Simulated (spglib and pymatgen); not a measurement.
Space group Pbam (No. 55); a = 7.5897 Å, b = 7.8243 Å, c = 3.8191 Å, α = β = γ = 90.00°

| atom | site | symmetry | x | y | z |
|---|---|---|---|---|---|
| La | 4h | ..m | 0.3314 | 0.1800 | 0.5000 |
| In | 2a | ..2/m | 0.0000 | 0.0000 | 0.0000 |
| Ni | 4g | ..m | 0.1377 | 0.3963 | 0.0000 |

Task: How many optical modes are there at Γ, of which symmetry, and which show in IR and Raman spectra?

Result: Point group mmm, 10 atoms in the primitive cell, 30 modes. Γ = 4Ag + 4B1g + 2B2g + 2B3g + 3Au + 3B1u + 6B2u + 6B3u. Acoustic: B1u + B2u + B3u. IR active: 2B1u + 5B2u + 5B3u. Raman active: 4Ag + 4B1g + 2B2g + 2B3g. Silent: 3Au. (Labels as in phonopy's character tables, standard setting.)

The structure is the DFT-relaxed one (GGA, GGA+U or r2SCAN) of Materials Project entry mp-1079757. (spglib and pymatgen; tolerance 0.01 Å.)
